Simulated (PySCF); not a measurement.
Gas-phase reaction: 2 SiH3 + 4 SiF3 ⇌ 3 SiF4 + c-Si3H6

Energies from PySCF (xtb for GFN2), thermal terms from the rigid-rotor harmonic-oscillator model, ideal gas at 1 bar. † marks an energy on the PBE0/def2-TZVP geometry and frequencies; other levels use their own. CCSD(T) freezes the core. 6-31G* has spherical d functions here. Open shells (unrestricted): SiH3 (multiplicity 2), SiF3 (multiplicity 2); the rest are closed-shell singlets. GFN2 has no spin-polarisation term. B3LYP is the form with VWN-RPA correlation. c-Si3H6: computed as isolated molecules; such fragments, hydroxides, amides, oligomers or adducts are transient or little studied in the gas. CCSD(T) isn't extrapolated to the basis-set limit.

```csv
level,"ΔH°(298 K), kJ"
B3LYP/6-31G*,?
B3LYP/def2-TZVP†,?
CCSD(T)/def2-TZVPP†,-968
GFN2-xTB,-877
HF/def2-TZVP†,-703
PBE0/def2-QZVP†,?
PBE0/def2-TZVP,?
r2SCAN/def2-TZVP†,-898
LDA/def2-TZVP†,-1033
```

### Question
Some entries are withheld; supply them.

### Answer

- B3LYP/6-31G*, ΔH°(298 K), kJ: -916
- B3LYP/def2-TZVP†, ΔH°(298 K), kJ: -881
- PBE0/def2-QZVP†, ΔH°(298 K), kJ: -916
- PBE0/def2-TZVP, ΔH°(298 K), kJ: -921
